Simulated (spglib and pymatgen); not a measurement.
Space group I4/mcm (No. 140); a = 7.900 Å, b = 7.900 Å, c = 14.088 Å, α = 90.00°, β = 90.00°, γ = 90.00°

```tsv
atom	site	symmetry	x	y	z
Pr	4c	4/m..	0.0000	0.0000	0.0000
Pr	16l	..m	0.3239	0.1761	0.1453
Si	8h	m.2m	0.1148	0.3852	0.0000
Ge	4a	422	0.0000	0.0000	0.2500
```

All Pr atoms are moved by 0.15 Å along [100], the rest is kept.

Task: Give the symmetry of the changed crystal and its independent sites.

Result: Orthorhombic, point group mm2 (order 4, from 16), Pearson symbol oI32. Geometry alone; nothing is said of energy. Sites in one of the equivalent settings:

Space group Ima2 (No. 46); a = 14.088 Å, b = c = 7.900 Å, α = β = γ = 90.00°

```tsv
atom	site	symmetry	x	y	z
Pr	4b	m..	0.2500	0.0000	0.2310
Pr	8c	1	0.1047	0.6761	0.0550
Pr	8c	1	0.1047	0.3239	0.4071
Si	4b	m..	0.2500	0.6148	0.3648
Si	4b	m..	0.2500	0.3852	0.1352
Ge	4a	..2	0.0000	0.0000	0.2500
```

Structure: Materials Project mp-1188522, relaxed with DFT. Worked out with spglib and pymatgen to 0.01 Å.
